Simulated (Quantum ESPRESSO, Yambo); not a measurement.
# LiYSe2: DFT and GW levels

```
LiYSe2
1.0
    2.00626     1.15831     6.37853
   -2.00626     1.15831     6.37853
    0.00000    -2.31663     6.37853
Li Se Y
1 2 1
Cartesian
  0.00000   0.00000   9.56780
  0.00000   0.00000  14.38627
  0.00000   0.00000   4.74933
  0.00000   0.00000   0.00000
```

Cell and atoms were relaxed with PBEsol from Materials Project entry mp-15794, within its symmetry.

Starting point: PBE (stringent potentials; Quantum ESPRESSO, PseudoDojo norm-conserving, 104 Ry, scalar-relativistic). G0W0 in Yambo: 4×4×4 Γ-centred k mesh, bands 21 to 266 and a 12 Ry block in the screening, 266 bands in G with the Bruneval-Gonze terminator, plasmon pole fitted at 27.2 eV.

```json
{
  "PBE gap along the band path": "1.42 eV",
  "PBE gap between the mesh's edge points (Γ → F)": "1.42 eV",
  "G0W0 gap between the same points": "2.48 eV",
  "PBE smallest direct gap on the mesh (at F)": "2.64 eV",
  "G0W0 direct gap at that point": "3.84 eV"
}
```

| k point | band | E PBE (eV) | E QP (eV) | shift (eV) | Z |
|---|---|---|---|---|---|
| Γ | VB | 0.00 | -0.70 | -0.70 | 0.80 |
| Γ | CB | 2.79 | 3.39 | 0.60 | 0.80 |
| L | VB | -0.82 | -1.65 | -0.83 | 0.79 |
| L | CB | 2.11 | 2.57 | 0.46 | 0.80 |
| F | VB | -1.22 | -2.07 | -0.85 | 0.79 |
| F | CB | 1.42 | 1.77 | 0.35 | 0.81 |
| Z | VB | -0.34 | -1.10 | -0.76 | 0.79 |
| Z | CB | 2.77 | 3.22 | 0.45 | 0.81 |

Energies count from the PBE valence-band maximum.

Nearest settings tried, and what they do to the gap: 147 bands in G: -4 meV; 147 bands in W, 147 bands in G: -28 meV; 7 Ry block (203 vectors against 415): -64 meV. Not varied: mesh. So the settings aren't converged at that level.

Spin-orbit splittings are left out.

The structure is a Materials Project entry; no match was found in the copy of COD used, and its stability was not checked.
